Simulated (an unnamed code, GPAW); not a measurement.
# 1T-SnSTe under 2H-ZrBr2, AA: simulated STM images, part 2 of 3

What would a tunnelling microscope show on 1T-SnSTe under 2H-ZrBr2, AA?

GPAW 26.7.0 and the unnamed code; unnamed-code plane waves; layer without images along its normal, relaxation of atoms and in-plane cell, with D3(BJ) dispersion (the session's first sound run).

So far, upper work function (eV): step 3 (plane waves, PBE) 3.82.

## 4. A second plane-wave code

A second program with its own datasets checks the number independently.

This step: unnamed-code plane waves; slab in vacuum with a dipole correction (unnamed code).

The input, input.yaml:

```yaml
crystal:
  lattice:
    - [3.6846881243, 0.0, 0.0]
    - [-1.8423440622, 3.1910335207, 0.0]
    - [0.0, 0.0, 42.3441237959]
  atoms:
    - { symbol: Te, position: [0.6666666667, 0.3333333333, 0.1665376357] }
    - { symbol: Sn, position: [0.0, 0.0, 0.2135588964] }
    - { symbol: S, position: [0.3333333333, 0.6666666667, 0.2486024392] }
    - { symbol: Br, position: [0.3333333333, 0.6666666667, 0.3326589028] }
    - { symbol: Zr, position: [0.0, 0.0, 0.3741894528] }
    - { symbol: Br, position: [0.3333333333, 0.6666666667, 0.4160651513] }
kpoints:
  mp_grid: { grid: [9, 9, 1] }
hamiltonian:
  xc: pbe
scf:
  occupations: { method: fermi_dirac, width: 0.05 }
efield:
  axis: 3
  dipole_correction: true
  ramp_width: 0.05
output:
  forces: true
  band_densities:
    - { e_range: [-2.0, 0] }
    - { e_range: [-1.0, 0] }
    - { e_range: [0, 1.5] }
  write_potential: true
  write_density: true
  volumetric_format: npy
```

Command:

```bash
$ dft run input.yaml --threads 4 --pin off --max-ram 8192MiB --backend cpu --events-out ev --progress --plain --runs-dir out
```

Run time: 9.7 s. Hardware: 4 threads of Intel Xeon Platinum 8488C (Sapphire Rapids), shared host; peak memory 0.99 GiB.

This step gave:

```
free energy                    : -23660.5922 eV
upper work function            : 3.825 eV
lower work function            : 4.371 eV
dipole along the normal        : 0.03548 e·Å
dipole field                   : 0.01289 V/Å
vacuum level above             : 3.823 eV
vacuum level below             : 4.369 eV
corrugation e range -2 0 3.5   : 0.2991 Å
decay e range -2 0             : 1.071 Å⁻¹
apparent barrier e range -2 0  : 4.373 eV, hbar² kappa² / 2m (holds the in-plane momentum too)
corrugation e range -1 0 3.5   : 0.2984 Å
decay e range -1 0             : 1.071 Å⁻¹
apparent barrier e range -1 0  : 4.370 eV, hbar² kappa² / 2m (holds the in-plane momentum too)
corrugation e range 0 1.5 3.5  : 0.1113 Å
decay e range 0 1.5            : 0.8786 Å⁻¹
apparent barrier e range 0 1.5 : 2.941 eV, hbar² kappa² / 2m (holds the in-plane momentum too)
```

The electrostatic potential energy of an electron (with the applied field's), less the Fermi level, planar mean oscillates, so the rows of the table below give means over windows of 1 Å about each position, cut where the curve ends. Its maxima inside the range that stand out by 2 % of the span (Å: eV): 7.1: 0.471, 8.1: -3.05, 9.0: -2.26, 12.1: 4.21, 15.0: -4.49, 16.8: -4.20. Its minima: 6.5: -2.81, 7.6: -3.88, 8.5: -4.29, 10.1: -6.24, 14.1: -11.3, 15.9: -13.8, 17.6: -11.3.

The electrostatic potential energy of an electron (with the applied field's), less the Fermi level, planar mean by z; means over each step:

z (Å), electrostatic potential energy of an electron (with the applied field's), less the Fermi level, planar mean (eV) and a bar from the least value:
```
        0        4.4 ##############################
        1        4.4 ##############################
        2        4.4 ##############################
        3        4.4 ##############################
        4        4.4 ##############################
        5        4.1 ##############################
        6        0.7 #######################
        7       -1.0 ####################
        8       -3.6 ###############
        9       -3.2 ################
       10       -5.8 ###########
       11       -2.0 ##################
       12        4.0 #############################
       13        1.8 #########################
       14       -9.2 ####
       15       -6.8 #########
       16      -11.6 
       17       -7.1 #########
       18       -6.7 #########
       19        3.0 ###########################
       20        3.8 #############################
       21        3.8 #############################
       22        3.8 #############################
       23        3.8 #############################
       24        3.8 #############################
       25        3.8 #############################
       26        3.8 #############################
       27        3.8 #############################
       28        3.8 #############################
       29        3.8 #############################
       30        3.8 #############################
       31        3.8 #############################
       32        3.8 #############################
       33        4.0 #############################
       34        4.2 ##############################
       35        4.4 ##############################
       36        4.4 ##############################
       37        4.4 ##############################
       38        4.4 ##############################
       39        4.4 ##############################
       40        4.4 ##############################
       41        4.4 ##############################
       42        4.4 ##############################
```

Valence density, planar mean against z:

z (Å), valence density, planar mean (e/Å³) and a bar:
```
        3       0.00 
        4       0.00 
        5       0.01 
        6       0.12 ###
        7       1.25 ##############################
        8       0.27 #######
        9       1.11 ###########################
       10       0.38 #########
       11       0.27 #######
       12       0.03 #
       13       0.08 ##
       14       0.35 #########
       15       0.32 ########
       16       0.74 ##################
       17       0.34 ########
       18       0.33 ########
       19       0.03 #
       20       0.00 
       21       0.00
```

E_range_-2_0. The planar mean of the window's density by height over the top atom:

```tsv
height over the top atom (Å)	planar mean of the window's density (e/Å³)
1.50	0.00117
1.90	4.5e-4
2.10	2.9e-4
2.50	1.2e-4
2.70	7.5e-5
3.10	3.1e-5
3.30	2.0e-5
3.70	8.6e-6
3.90	5.6e-6
4.30	2.4e-6
4.50	1.5e-6
4.90	6.6e-7
5.10	4.3e-7
5.50	1.9e-7
5.70	1.2e-7
6.10	5.2e-8
6.30	3.4e-8
6.70	1.5e-8
6.90	9.6e-9
7.30	4.2e-9
7.50	2.7e-9
7.90	1.2e-9
```

Density over a1 and a2. Constant height 3.5 Å over the top atom, window e_range_-2_0.

Ten even steps from '_' (0.97 × 1e-5 e/Å³) to '@' (1.82 × 1e-5 e/Å³):
```
______....::----==++++******++++==----::....______
____....::--====++************++====--::....______
__....::--==++++**##########**++++==--::....______
....::--==++****##%%%%%%%%##****++==--::....______
..::--==++**####%%%%@@%%%%####**++==--::..........
::--==++**####%%@@@@@@@@%%####**++==--::..........
----==++**##%%@@@@@@@@@@%%##**++==----::::....::::
--==++**##%%@@@@@@@@@@@@%%##**++==----::::::::::--
==++**##%%%%@@@@@@@@@@%%%%##**++==----::::::::----
==++**##%%@@@@@@@@@@@@%%##**++====----::::::----==
++****##%%%%@@@@@@%%%%##****++==----::::::::----==
++****##%%%%%%%%%%%%##****++====----::::::----====
++****##############****++====------::::------====
++++******####******++++====--------::--------====
==++++++******++++++======--------::::--------====
======++++++++========----------::::::----------==
----==========----------------::::::::------------
----------------------::::::::::::::::::::::------
::::::::::::::::::::::::::::--------::::::::::::::
..............::::::::::::----------::::::::::::..
................::::::::------------::::::::......
__________......::::------------------::::......__
__________....::::------========------::::....____
__________....::----==============----::....______
________....::----====++++++++====----::....______
```
Columns: a1 from 0 to 0.96; rows upwards: a2 from 0 to 0.96.

Tip height over the top atom over a1 and a2. Constant current at the density 1.319e-05 e/Å^3, window e_range_-2_0.

Ten even steps from '0' (3.33 Å) to '9' (3.63 Å):
```
0011234566777776654321100
0112345667777776654321100
1123456778888877654321100
1234567788888877654321111
2345678899999887654322112
3456788999999887654322222
4567789999999877654332233
5667899999999876654333334
5678899999998876554333345
6778899999988776544333445
6778899999887765544444455
6778899998877665544444556
6778888888776655444444556
6777788777766554444444556
6667777766655544444444555
5666666665555444444444555
5555555555444444444444445
4444444444444444444444444
3333333333344444444443333
2222222333344444444433332
1111122233344444444333222
1111112233445555544332211
0000112334455555544332110
0000122345556665554322100
0001123455666666554321100
```
Columns: a1 from 0 to 0.96; rows upwards: a2 from 0 to 0.96.

E_range_-1_0. Planar mean of the window's density against height over the top atom:

```tsv
height over the top atom (Å)	planar mean of the window's density (e/Å³)
1.50	0.00116
1.70	7.2e-4
1.90	4.5e-4
2.10	2.9e-4
2.30	1.8e-4
2.70	7.5e-5
2.90	4.8e-5
3.10	3.1e-5
3.30	2.0e-5
3.50	1.3e-5
3.70	8.6e-6
3.90	5.6e-6
4.10	3.6e-6
4.30	2.4e-6
4.50	1.5e-6
4.90	6.6e-7
5.10	4.3e-7
5.30	2.8e-7
5.50	1.9e-7
5.70	1.2e-7
5.90	7.9e-8
6.10	5.2e-8
6.30	3.4e-8
6.50	2.2e-8
6.70	1.5e-8
7.10	6.3e-9
7.30	4.2e-9
7.50	2.7e-9
7.70	1.8e-9
7.90	1.2e-9
```

Density over a1 and a2. Constant height 3.5 Å over the top atom, window e_range_-1_0.

Ten even steps from '0' (0.97 × 1e-5 e/Å³) to '9' (1.82 × 1e-5 e/Å³):
```
0001123345566655433211000
0011234456666665443211000
0112345567777765543211000
1123456678888766543211000
1234567788988776543211111
2345677899998776543211111
3345678999998765433221122
3456789999998765433222223
4567889999988765433222233
4567899999987654433222334
5667889998876654332222334
5667888888766544332223344
5667777777665443332233344
5566677666554433332333344
4555666555444333322333344
4445555444433333222333334
3344444333333332222333333
3333333333322222222222333
2222222222222233332222222
1111111222222333332222221
1111111122223333332222111
0000011122333333333221110
0000011223334444333221100
0000011233444444433211000
0000112334455554433211000
```
Columns: a1 from 0 to 0.96; rows upwards: a2 from 0 to 0.96.

Tip height over the top atom over a1 and a2. Constant current at the density 1.317e-05 e/Å^3, window e_range_-1_0.

Ten even steps from '0' (3.33 Å) to '9' (3.63 Å):
```
0011234566777776654321100
0112345667777776654321100
1123456778888877654321100
1234567788888877654321111
2345678899999887654322112
3456788999999887654322222
4567789999999877654332233
5667899999999876654333334
5678899999998876554333345
6778899999988776544333445
6778899999887765544444455
6778899998877665544444556
6778888888776655444444556
6777788777766554444444556
6667777766655544444444555
5666666665555444444444555
5555555555444444444444445
4444444444444444444444444
3333333333344444444443333
2222222333344444444433332
1111122233344444444333222
1111112233445555544332211
0000112334455555544332110
0000122345556665554322100
0001123455666666554321100
```
Columns: a1 from 0 to 0.96; rows upwards: a2 from 0 to 0.96.

E_range_0_1.5. Table of planar mean of the window's density by height over the top atom:

height over the top atom (Å), log10 planar mean of the window's density (e/Å³) and a bar from the least value:
```
     1.50       -2.6 ##############################
     1.70       -2.7 #############################
     1.90       -2.8 #############################
     2.10       -2.9 ############################
     2.30       -3.1 ###########################
     2.50       -3.2 ##########################
     2.70       -3.3 #########################
     2.90       -3.5 #########################
     3.10       -3.6 ########################
     3.30       -3.7 #######################
     3.50       -3.9 ######################
     3.70       -4.0 #####################
     3.90       -4.2 ####################
     4.10       -4.3 ###################
     4.30       -4.5 ##################
     4.50       -4.7 #################
     4.70       -4.8 ################
     4.90       -5.0 ###############
     5.10       -5.1 ##############
     5.30       -5.3 #############
     5.50       -5.4 ############
     5.70       -5.6 ###########
     5.90       -5.8 ##########
     6.10       -5.9 #########
     6.30       -6.1 ########
     6.50       -6.2 #######
     6.70       -6.4 ######
     6.90       -6.6 #####
     7.10       -6.7 ####
     7.30       -6.9 ###
     7.50       -7.0 ##
     7.70       -7.2 #
     7.90       -7.3
```

Density over a1 and a2. Constant height 3.5 Å over the top atom, window e_range_0_1.5.

Ten even steps from '_' (1.19 × 1e-4 e/Å³) to '@' (1.44 × 1e-4 e/Å³):
```
______....::--====++**********++====--::....______
____....::--==++++****####****++++==--::....______
__....::--==++****##########****++==--::....______
....::--==++**####%%%%%%%%####**++==--::....______
..::--==++**##%%%%@@@@@@%%%%##**++==--::..........
::--==++**##%%%%@@@@@@@@%%%%##**++==--::::......::
--==++**##%%%%@@@@@@@@@@%%%%##**++==--::::....::::
====++**##%%@@@@@@@@@@@@%%##**++====--::::::::::--
==++**##%%@@@@@@@@@@@@@@%%##**++==----::::::::----
++****##%%@@@@@@@@@@@@%%##****++==----::::::----==
++**####%%@@@@@@@@@@%%####**++====----::::----====
++**####%%%%%%%%%%%%####**++====----::::::----====
++****####%%%%%%####****++++==------::::------==++
++******########******++====------::::::------====
++++++**********++++++====------::::::::------====
====++++++++++++========------::::::::::------====
==================----------::::::::::::----------
------------------------::::::::::::::::::--------
::::::::::::::::::::::::::::::::::::::::::::::::::
............::::::::::::::----------::::::::::::::
................::::::----------------::::::......
__________......::::------------------::::......__
__________....::::----============----::::....____
__________..::::----======++======----::::..______
________....::--====++++++++++++====--::....______
```
Columns: a1 from 0 to 0.96; rows upwards: a2 from 0 to 0.96.

(Part 2 of 3 ends here.)

[Logs are printed without paths, hosts, clocks, repeated set-up lines and the standing remarks that a program may print on its own settings, such as how far it seeks lower states.]

[Hosts, paths, dates, database ids (printed as entryN), source tags and the programs' standing remarks are cut or masked in the printed files.]
